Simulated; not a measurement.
**A self-consistent single point of GaAs (R3m, 2 atoms in the cell) with the unnamed code**

Method: PBEsol, PAW files made with PBE (plane waves; the unnamed code).

The input file:

Input for the unnamed code:
```yaml
# GaAs
crystal:
  lattice:
    - [0.000000, 2.839125, 2.839125]
    - [2.839125, 0.000000, 2.839125]
    - [2.839125, 2.839125, 0.000000]
  atoms:
    - { symbol: Ga, position_ang: [0.028868, 0.028868, 0.028868] }
    - { symbol: As, position_ang: [1.419563, 1.419563, 1.419563] }
basis:
  ecutwfc: 30.9 Ry
kpoints:
  mp_grid:
    grid: [8, 8, 8]
hamiltonian:
  xc: pbesol
  pseudopotentials:
    paw: { folder: ./paw }
    kind: paw
scf:
  occupations:
    method: fermi_dirac
    width: 0.0015 Ry
output:
  forces: true
  eigenvalues: true
  stress: true
```

Output (repeated stretches shortened):

```
WARN dft: RAYON_NUM_THREADS=1 ignored (pool sized by the plan → 1); use --threads N
Pseudopotentials: kind: paw
Pseudopotential: Ga, paw, valence charge 13
Pseudopotential: As, paw, valence charge 15
Crystal: 2 atoms, lattice volume = 45.770 Å³
Basis set: ecut = 420.4159175005146 eV, 893 PW (Γ), exchange–correlation on 54×54×54 points (8 copies of the dense FFT grid, shifted against one another)
Bands: 18, of which v1, the nominal top of the filled ones, is band 14 counted from 1 (13 counted from 0)
Symmetry: 6 space group operations
Space group: R3m (ITA 160), of the structure as read, at distance tolerance 3.6e-5 Å
k-points: 65 of 512 (time reversal used)
PAW frozen core: Ga, regenerated for the run's functional, and the local potential with it
PAW frozen core: As, regenerated for the run's functional, and the local potential with it
Initial density: superposition of atomic densities (chi_scale 0.1, normalization cell, long waves kept (reshape's long-wave potential 0.00 eV rms))
Initial wavefunctions: pseudopotential atomic-orbital guess
Eigensolver: davidson
Functional: x = pbesol(κ = 0.804, μ = 0.12345679012345678), c = pbesol(β = 0.046)
SCF iter   1: F=—  HF=-8556.965277 eV  |F-HF|=—  |Δ(HF+E_count)|=         —  Δρ=4.25e-2  dr2=4.60e-1  ethr=3.10e-3  ⟨swp⟩=6.0  Hψ=5549  notcnv=0
all-band conjugate gradients solve this SCF's bands
preconditioner: auto → none
SCF iter   2: F=—  HF=-8556.872011 eV  |F-HF|=—  |Δ(HF+E_count)|=   9.33e-2  Δρ=1.81e-2  dr2=8.22e-2  ethr=1.64e-3  ⟨swp⟩=2.0  Hψ=1949  notcnv=0
SCF iter   3: F=—  HF=-8556.858913 eV  |F-HF|=—  |Δ(HF+E_count)|=   1.31e-2  Δρ=5.25e-3  dr2=7.73e-3  ethr=2.94e-4  ⟨swp⟩=2.0  Hψ=2019  notcnv=0
SCF iter   4: F=—  HF=-8556.852769 eV  |F-HF|=—  |Δ(HF+E_count)|=   6.14e-3  Δρ=8.80e-4  dr2=1.15e-4  ethr=2.76e-5  ⟨swp⟩=2.3  Hψ=2046  notcnv=0
SCF iter   5: F=—  HF=-8556.852816 eV  |F-HF|=—  |Δ(HF+E_count)|=   4.74e-5  Δρ=1.95e-4  dr2=1.41e-5  ethr=4.12e-7  ⟨swp⟩=2.0  Hψ=2069  notcnv=0
SCF iter   6: F=—  HF=-8556.852813 eV  |F-HF|=—  |Δ(HF+E_count)|=   3.86e-6  Δρ=5.45e-5  dr2=1.07e-6  ethr=5.05e-8  ⟨swp⟩=2.0  Hψ=2080  notcnv=0
SCF iter   7: F=—  HF=-8556.852812 eV  |F-HF|=—  |Δ(HF+E_count)|=   1.47e-7  Δρ=1.07e-5  dr2=2.69e-8  ethr=3.57e-10  ⟨swp⟩=6.0  Hψ=6243  notcnv=0
SCF iter   8: F=-8556.852812 eV  HF=-8556.852812 eV  |F-HF|=2.70e-9  |Δ(HF+E_count)|=   1.67e-8  Δρ=2.55e-6  dr2=1.73e-9  ethr=9.61e-11  ⟨swp⟩=4.1  Hψ=4205  notcnv=0
SCF 1 converged in 8 iterations: F = -8556.852812 eV  dr2 = 1.73e-9
SCF converged after 8 iterations
Free energy (F): -8556.852812 eV
Harris-Foulkes:  -8556.852812 eV  (|F-HF|=2.70e-9)
Internal energy: -8556.852810 eV  (E = F + TS)
E sigma→0 (E₀):  -8556.852811 eV
Entropy (-TS):   -0.000003 eV (-0.001 meV/atom)
Fermi energy:    7.845905 eV
--- Per-component energies (eV) ---
  E_band       = -327.666801
  E_kinetic    = 209.564492
  E_local      = -3679.829323  (includes V_loc(G=0)·N_el)
  E_nonlocal   = -484.138315
  E_hartree    = 2138.298590
  E_xc         = -132.747973
  E_vxc        = -129.703571  (∫ρ·V_xc dr)
  E_paw        = -3923.111103  (= ΣΔE_a)
  E_vpaw       = -520.154344  (= ΣTr[D̂ρ^β])
  E_aug_tail   = -0.000171  (compensation charges beyond the density's cutoff)
  E_ewald      = -2686.718416
  E_core_change = 1.829409  (= ΣΔE_core)
  E_smearing   = -0.000003  (= −TS)
  E_closure    = -0.000000  (closes the sum)
  Σ components = -8556.852812   (vs F -8556.852812, Δ=0.00e0)
--- Forces (eV/Å), atoms counted from 1 ---
  atom   1  Ga    -0.27975961    -0.27975961    -0.27975961
  atom   2  As     0.27975972     0.27975972     0.27975972
  max |Σ_I F_I| component: 1.11e-7 eV/Å
--- Stress (GPa, compression-positive) ---
       -0.617242       0.749353       0.749353
        0.749353      -0.617242       0.749353
        0.749353       0.749353      -0.617242
  P = ⅓ Tr σ = -0.6172 GPa (-6.172 kbar)
  The stress holds the Pulay correction. Without it, at fixed plane waves, as pw.x and ABINIT print it: P = -0.6461 GPa
--- Band table (eV; the first three rows and the last of 65) ---
  k-point 0: bands = ["-27.5459", "-27.5395", "-27.5395", "-27.5305", "-27.5305", "-7.1552", "-7.1423", "-7.1423", "-7.0698", "-7.0698", "-5.0377", "7.4417", "7.7080", "7.7080", "7.9697", "11.2581", "11.2581", "11.4464"]
  k-point 1: bands = ["-27.5458", "-27.5395", "-27.5395", "-27.5305", "-27.5304", "-7.1610", "-7.1459", "-7.1393", "-7.0700", "-7.0699", "-4.8591", "5.6648", "7.2505", "7.4800", "9.0841", "11.5748", "11.6738", "11.8260"]
  k-point 2: bands = ["-27.5455", "-27.5394", "-27.5393", "-27.5305", "-27.5302", "-7.1879", "-7.1397", "-7.1328", "-7.0697", "-7.0692", "-4.3613", "3.5271", "6.8226", "7.0546", "8.9294", "12.0203", "12.3055", "13.4441"]
  k-point 64: bands = ["-27.5457", "-27.5383", "-27.5383", "-27.5307", "-27.5307", "-7.2279", "-7.1217", "-7.1217", "-7.0668", "-7.0668", "-3.2515", "0.8387", "6.5148", "6.5148", "8.6302", "12.2736", "12.2736", "15.2545"]
```

The run converged in 8 iterations.

The starting cell has typed, rounded lattice constants, without a prior relaxation at this level. Its lattice was rescaled by up to half a per cent. One atom was moved a little off its site on purpose. The unnamed code's pressure includes its estimate of the finite-basis (Pulay) stress.
